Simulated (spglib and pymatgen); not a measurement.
Space group Immm (No. 71); a = 8.8864 Å, b = 8.8874 Å, c = 9.3023 Å, α = β = γ = 90.00°

```csv
atom,site,symmetry,x,y,z
Sc,8m,.m.,0.2177,0.0000,0.2656
Sc,8l,m..,0.0000,0.2974,0.1875
Sc,8n,..m,0.3091,0.2137,0.0000
In,2a,mmm,0.0000,0.0000,0.0000
In,2c,mmm,0.0000,0.0000,0.5000
Co,4f,2mm,0.1256,0.5000,0.0000
Co,4j,mm2,0.5000,0.0000,0.1165
```

Question: Generate every atomic position in the conventional cell.

Answer: 36 atoms, in fractional coordinates:

```csv
atom,x,y,z
Sc,0.2177,0.0000,0.2656
Sc,0.2177,0.0000,0.7344
Sc,0.2823,0.5000,0.2344
Sc,0.2823,0.5000,0.7656
Sc,0.7177,0.5000,0.2344
Sc,0.7177,0.5000,0.7656
Sc,0.7823,0.0000,0.2656
Sc,0.7823,0.0000,0.7344
Sc,0.0000,0.2974,0.1875
Sc,0.0000,0.2974,0.8125
Sc,0.0000,0.7026,0.1875
Sc,0.0000,0.7026,0.8125
Sc,0.5000,0.2026,0.3125
Sc,0.5000,0.2026,0.6875
Sc,0.5000,0.7974,0.3125
Sc,0.5000,0.7974,0.6875
Sc,0.1909,0.2863,0.5000
Sc,0.1909,0.7137,0.5000
Sc,0.3091,0.2137,0.0000
Sc,0.3091,0.7863,0.0000
Sc,0.6909,0.2137,0.0000
Sc,0.6909,0.7863,0.0000
Sc,0.8091,0.2863,0.5000
Sc,0.8091,0.7137,0.5000
In,0.0000,0.0000,0.0000
In,0.5000,0.5000,0.5000
In,0.0000,0.0000,0.5000
In,0.5000,0.5000,0.0000
Co,0.1256,0.5000,0.0000
Co,0.3744,0.0000,0.5000
Co,0.6256,0.0000,0.5000
Co,0.8744,0.5000,0.0000
Co,0.0000,0.5000,0.3835
Co,0.0000,0.5000,0.6165
Co,0.5000,0.0000,0.1165
Co,0.5000,0.0000,0.8835
```

The structure is the DFT-relaxed one (GGA, GGA+U or r2SCAN) of Materials Project entry mp-1209292. (spglib and pymatgen; tolerance 0.01 Å.)
